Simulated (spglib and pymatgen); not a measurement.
**ScBiO₃: one structure**

```
CELL_PARAMETERS angstrom
      2.89155     1.66944     4.88669
     -2.89155     1.66944     4.88669
      0.00000    -3.33888     4.88669
ATOMIC_POSITIONS crystal
  Sc 0.22052 0.22052 0.22052
  Sc 0.72052 0.72052 0.72052
  Bi 0.00577 0.00577 0.00577
  Bi 0.50577 0.50577 0.50577
  O  0.42741 0.87875 0.04598
  O  0.04598 0.42741 0.87875
  O  0.87875 0.04598 0.42741
  O  0.54598 0.37875 0.92741
  O  0.37875 0.92741 0.54598
  O  0.92741 0.54598 0.37875
```

Question: Compute the reciprocal basis b1, b2, b3 (a_i·b_j = 2π δ_ij).

Answer: rows in 1/Å:
```
 1.0865   0.6273   0.4286
-1.0865   0.6273   0.4286
 0.0000  -1.2545   0.4286
```

Zone volume 1.753 Å⁻³.

Question: Reduce the Γ-centred 9×9×9 Monkhorst–Pack mesh by symmetry and time reversal: how many points are left?

Answer: 85 of 729.

Coordinates from mp-754009 of the Materials Project (computed, not measured). Analysis: spglib and pymatgen, 0.01 Å.
